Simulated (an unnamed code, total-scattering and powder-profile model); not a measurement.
## Two scans of BiB₃

Space group Pm-3m (no. 221), a = 3.8159 Å.

| site | atom | x | y | z |
| --- | --- | --- | --- | --- |
| 1a | Bi | 0 | 0 | 0 |
| 3c | B | 1/2 | 1/2 | 0 |

The structure is made up (other elements in a known structure type) and was relaxed with DFT (PBE) in that symmetry; it need not be stable.

Simulated profile: kinematic lines, pseudo-Voigt shape with a Gaussian part from the instrument and a Lorentzian part 0.9λ/(D cos θ) + 4ε tan θ from the sample; no absorption or asymmetry.

Set-up: Cu Kα1 X-rays, λ = 1.5406 Å; 5° to 120° in steps of 0.01°; instrument width H² = U tan²θ + V tan θ + W with U = 0.019, V = -0.00278, W = 0.00982 deg²; strongest peak 3000 counts, Poisson noise, background 2 % of it at low angle.

Reference scan (large, strain-free, randomly oriented crystallites), peaks as picked:

```csv
2θ (°),height,FWHM (°)
23.292,100.0,0.100
33.175,79.5,0.107
40.927,37.9,0.110
47.623,17.5,0.113
53.671,35.5,0.117
59.271,25.7,0.117
69.653,8.3,0.142
74.552,13.2,0.143
79.340,8.3,0.143
84.070,8.7,0.163
88.737,2.5,0.186
93.399,5.3,0.156
98.089,8.6,0.184
107.653,1.1,0.272
112.701,6.5,0.227
117.804,4.6,0.234
```

Second sample, same set-up:

```csv
2θ (°),height,FWHM (°)
23.333,100.0,0.102
33.216,82.4,0.104
40.971,39.5,0.106
47.664,18.1,0.107
53.701,37.0,0.112
59.305,25.2,0.123
69.686,9.4,0.130
74.578,12.6,0.142
79.371,8.2,0.139
84.099,9.4,0.148
88.777,2.5,0.182
93.439,5.4,0.156
98.129,8.6,0.184
107.693,1.1,0.272
112.741,6.6,0.227
117.844,4.7,0.234
```

Picked widths are read at half the prominence, so those of peaks with close neighbours or at the end of the range are artefacts.

Q: Name the cause of the difference and estimate its size.

Widths and heights agree; positions don't:

| hkl | 2θ ref (°) | shift (°) | shift / cos θ |
| --- | --- | --- | --- |
| 100 | 23.292 | 0.041 | 0.042 |
| 110 | 33.175 | 0.041 | 0.043 |
| 111 | 40.927 | 0.044 | 0.047 |
| 200 | 47.623 | 0.040 | 0.044 |
| 210 | 53.671 | 0.030 | 0.034 |
| 211 | 59.271 | 0.035 | 0.040 |
| 220 | 69.653 | 0.034 | 0.041 |
| 221+300 | 74.552 | 0.026 | 0.033 |
| 310 | 79.340 | 0.032 | 0.041 |
| 311 | 84.070 | 0.029 | 0.039 |
| 222 | 88.737 | 0.040 | 0.056 |
| 320 | 93.399 | 0.040 | 0.058 |
| 321 | 98.089 | 0.040 | 0.061 |
| 400 | 107.653 | 0.040 | 0.068 |
| 410+322 | 112.701 | 0.040 | 0.072 |
| 411+330 | 117.804 | 0.040 | 0.077 |

A zero error is the same at all angles, a displaced sample goes as −2s cos θ/R and a changed cell grows as tan θ.

The simulation used zero shift +0.04°.

The run (unnamed code, cell relaxation, PBE, BiB3, 4 atoms, k-mesh 8×8×8, cutoff 420 eV) took 2.6 s on 4 threads of Arm Neoverse V2, shared host.

[Logs are printed without paths, hosts, clocks, repeated set-up lines and the standing remarks that a program may print on its own settings, such as how far it seeks lower states.]

[A formula made up here can match a known compound.]
